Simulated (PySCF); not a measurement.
Gas-phase reaction: 2 GeF2 + 3 H2 ⇌ Ge2H6 + 2 F2

Computed with PySCF and rigid-rotor harmonic-oscillator thermochemistry at 1 bar. † marks an energy on the PBE0/def2-TZVP geometry and frequencies; other levels use their own. MP2 and CCSD(T) freeze the core. 6-31G* has spherical d functions here. All species are closed-shell singlets. B3LYP is the form with VWN-RPA correlation. Ge: all electrons, no relativistic terms. MP2 isn't extrapolated to the basis-set limit; its ΔH°(298 K) is 1174.0 kJ in def2-SVP and 1226.3 kJ in def2-TZVPP. CCSD(T) isn't extrapolated to the basis-set limit; its ΔH°(298 K) is 1114.8 kJ in def2-SVP and 1157.2 kJ in def2-TZVPP. The harmonic model lacks anharmonicity and excited electronic states, which grow with temperature; levels with a mode under 35 cm⁻¹ are left out. Internal rotation in Ge2H6 is treated as a harmonic vibration of one conformer, which makes the entropy rough.

| level | ΔE electronic, kJ | ΔH°(298 K), kJ | ΔS°(298 K), J/K | ΔG°(800 K), kJ |
|---|---|---|---|---|
| B3LYP/6-31G* | 1152 | 1170 | -228 | 1359 |
| BLYP/def2-TZVP† | 1205 | 1225 | -230 | 1415 |
| CCSD(T)/def2-SVP† | 1094 | 1115 | -230 | 1305 |
| CCSD(T)/def2-TZVPP† | 1137 | 1157 | -230 | 1347 |
| HF/6-31G* | 1172 | 1194 | -230 | 1385 |
| HF/def2-TZVP† | 1242 | 1263 | -230 | 1453 |
| M06-2X/def2-TZVP† | 1257 | 1278 | -230 | 1468 |
| MP2/def2-TZVPP† | 1206 | 1226 | -230 | 1416 |
| PBE0/def2-SVP† | 1072 | 1093 | -230 | 1283 |
| PBE0/def2-TZVP | 1129 | 1150 | -230 | 1340 |
| r2SCAN/def2-TZVP† | 1149 | 1170 | -230 | 1360 |
ΔH° is lowest at PBE0/def2-SVP† and highest at M06-2X/def2-TZVP†. No reference value is set beside these.
